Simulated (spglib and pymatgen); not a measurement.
PbSO4: a form to analyse

Space group Pnma (No. 62); a = 12.8909 Å, b = 5.3415 Å, c = 5.5672 Å, α = 90.00°, β = 90.00°, γ = 90.00°

```tsv
atom	site	symmetry	x	y	z
Pb	4c	.m.	0.1269	0.2500	0.0949
S	4c	.m.	0.3792	0.2500	0.2281
O	8d	1	0.4472	0.0233	0.2636
O	4c	.m.	0.1684	0.7500	0.4870
O	4c	.m.	0.2964	0.2500	0.4171
```

**Question.** Which reflections appear in the electron diffraction pattern down [110]?

**Answer.** one of each Friedel pair, out to 0.67 1/Å (kinematic intensities, thin crystal, no double diffraction; above 0.5 % of the strongest):

```
hkl      g (1/Å)  d (Å)  I (%)
-------  -------  -----  -----
1 -1 1     0.271  3.693    100
1 -1 -1    0.271  3.693    100
002        0.359  2.784    2.0
2 -2 0     0.405  2.467     47
1 -1 2     0.412  2.424     63
1 -1 -2    0.412  2.424     63
2 -2 1     0.443  2.256     19
2 -2 -1    0.443  2.256     19
2 -2 2     0.542  1.846    0.6
2 -2 -2    0.542  1.846    0.6
1 -1 3     0.576  1.737    0.6
1 -1 -3    0.576  1.737    0.6
3 -3 1     0.634  1.577     38
3 -3 -1    0.634  1.577     38
2 -2 3     0.674  1.483     65
2 -2 -3    0.674  1.483     65
```

Structure: Materials Project mp-623984, relaxed with DFT. Analysis: spglib and pymatgen, 0.01 Å.
